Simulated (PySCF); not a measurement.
Gas-phase reaction: GaNH2 + NH3 → GaH3 + N2H2

Energies from PySCF, thermal terms from the rigid-rotor harmonic-oscillator model, ideal gas at 1 bar. † marks an energy on the PBE0/def2-TZVP geometry and frequencies; other levels use their own. CCSD(T) freezes the core. 6-31G* has spherical d functions here. All species are closed-shell singlets. Ga: all electrons, no relativistic terms. GaNH2, GaH3: computed as isolated molecules; such fragments, hydroxides, amides, oligomers or adducts are transient or little studied in the gas. CCSD(T) isn't extrapolated to the basis-set limit.

BLYP/def2-TZVP† gives ΔH°(298 K) = 282 kJ.

Question: What do CCSD(T)/def2-SVP†, CCSD(T)/def2-TZVPP†, HF/6-31G* give?

Answer: CCSD(T)/def2-SVP†: 241 kJ; CCSD(T)/def2-TZVPP†: 274 kJ; HF/6-31G*: 231 kJ. For scale, ΔH°(298 K) is 282 kJ at this level, 281 kJ at ωB97M-V/def2-TZVP†, and runs from 231 to 324 kJ over the 20 levels computed.
